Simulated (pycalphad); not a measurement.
All values are pycalphad results on the COST 507 light-alloy database (1999) (1 atm), not direct measurements. The database dates from 1999; later assessments differ in places, in temperatures and in the compounds included. Amounts are mole fractions of atoms.

Problem. Give the equilibrium state of Al-42.93Zr (wt.%) at 1110 K.

Solution. 
```
T = 1110.00 K, P = 101325 Pa, N = 1 mol of atoms
G = -75571 J/mol, H = -2653 J/mol, S = 65.69 J/(mol K)  (SER reference)
chemical potentials (J/mol): Al -50976, Zr -186116
phase             fraction      x(Al)      x(Zr)
AL3ZR               0.7260     0.7500     0.2500
LIQUID              0.2740     0.9982     0.0018
```

Problem. Give the equilibrium state of Al-42.93Zr (wt.%) at 870 K.

Solution. 
```
T = 870.00 K, P = 101325 Pa, N = 1 mol of atoms
G = -60923 J/mol, H = -13439 J/mol, S = 54.58 J/(mol K)  (SER reference)
chemical potentials (J/mol): Al -34119, Zr -181394
phase             fraction      x(Al)      x(Zr)
AL3ZR               0.7275     0.7500     0.2500
FCC_A1              0.2725     0.9995   0.000479
```

Database names, with the compositions (at.%) that they take in these runs: AL3ZR: Al 75 Zr 25. FCC_A1 is fcc.
